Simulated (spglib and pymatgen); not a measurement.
Cs2YInCl6 in Fm-3m

Space group Fm-3m (No. 225); a = b = c = 11.445 Å, α = β = γ = 90.00°

```json
[
 {"atom": "Cs", "site": "8c", "symmetry": "-43m", "x": "0.2500", "y": "0.2500", "z": "0.2500"},
 {"atom": "Y", "site": "4a", "symmetry": "m-3m", "x": "0.0000", "y": "0.0000", "z": "0.0000"},
 {"atom": "In", "site": "4b", "symmetry": "m-3m", "x": "0.5000", "y": "0.5000", "z": "0.5000"},
 {"atom": "Cl", "site": "24e", "symmetry": "4m.m", "x": "0.0000", "y": "0.0000", "z": "0.2313"}
]
```

Q: Do the factor-group analysis of the Γ-point phonons.

A: Point group m-3m, 10 atoms in the primitive cell, 30 modes. Γ = A1g + Eg + T1g + 2T2g + 5T1u + T2u. Acoustic: T1u. IR active: 4T1u. Raman active: A1g + Eg + 2T2g. Silent: T1g + T2u. (Labels as in phonopy's character tables, standard setting.)

Q: Which tensor components does the point group allow?

A: Point group: m-3m
Centre of inversion: yes
Chiral (Sohncke) group: no
Spontaneous polarisation: forbidden
Dielectric tensor: 1 independent; non-zero ε11, ε22, ε33
Piezoelectric tensor: all zero
Elastic tensor: 3 independent; non-zero C11, C12, C13, C22, C23, C33, C44, C55, C66

(Cartesian frame: a along x, b in the xy plane; Voigt indices.)

The structure is the DFT-relaxed one (GGA, GGA+U or r2SCAN) of Materials Project entry mp-1112628. Worked out with spglib and pymatgen to 0.01 Å.
